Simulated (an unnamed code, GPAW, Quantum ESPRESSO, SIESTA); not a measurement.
**ZnCo (P1, 2 atoms in the cell) computed with different codes at matched settings**

Self-consistent single point, at a second geometry (lattice scaled by 0.98). First geometry:

```
ZnCo
1.0
    2.60722     0.00000     0.00000
   -1.30361     2.25792     0.00000
    0.00000     0.00000     4.17168
Zn Co
1 1
Cartesian
  1.29263   0.72380  -0.02673
  0.01099   0.02884   2.11257
```
Moments meant for the start (each program seeds them in its own way; μB, in the order of the atoms Zn Co): 0.0 3.0.

Shared settings, as the unnamed code writes them: kpoints.mp_grid.grid = 9 9 5; scf.occupations.method = fermi_dirac; scf.occupations.width = 0.1 eV. Potentials and cutoffs stand in the table.

```csv
code,model,ΔF from the first geometry (meV/atom),pressure (GPa),largest force (eV/Å),size of the net moment (μB/atom),cutoff
GPAW,"LDA (Perdew-Wang 92), GPAW PAW datasets LDA (gpaw-data 1.0.1)",-48.7,-6.78,0.465,0.49,850 eV
unnamed code,"LDA (PW92), PAW files made with PBE",-48.8,-6.73,0.463,0.50,default
SIESTA,"LDA PW92, numerical atomic orbitals DZP, PseudoDojo LDA standard norm-conserving potentials (rewritten from UPF to PSML)",-58.8,-7.78,0.661,0.47,grid 300 Ry
Quantum ESPRESSO,"LDA (PZ), PSlibrary ultrasoft (LDA) pseudopotentials",-47.6,-7.64,0.475,0.52,55 Ry
```

For Quantum ESPRESSO (by 1.2 GPa) the energy change implies a higher mean pressure, against the two pressures, than for the other programs: a sign of finite-basis (Pulay) stress.

On the unnamed code's run: with one magnetic atom in the cell only a parallel order is possible.

The spread over the programs that give each value: ΔF from the first geometry within 11.2 meV/atom; pressure within 1.05 GPa; largest force within 0.198 eV/Å; size of the net moment within 0.05 μB/atom.

SIESTA uses small atom-centred bases, whose incompleteness enters pressures, forces and empty levels differently from a plane-wave cutoff. The unnamed code's pressure is given at a fixed set of plane waves, as the other plane-wave codes print theirs; with its correction for the finite basis it is -6.63 GPa. The same LDA comes in different parametrisations, which differ slightly. In the force vectors, SIESTA (by 0.196) lies more than 0.08 eV/Å from the median of the plane-wave programs.

The starting cell comes from a database of computed structures (which also holds hypothetical and non-ambient phases and stackings), without a prior relaxation at this level. Its atoms were displaced at random from the sites of space group no. 187. For this run, on top of that: lattice scaled by 0.98.

Keys are those of the unnamed code.
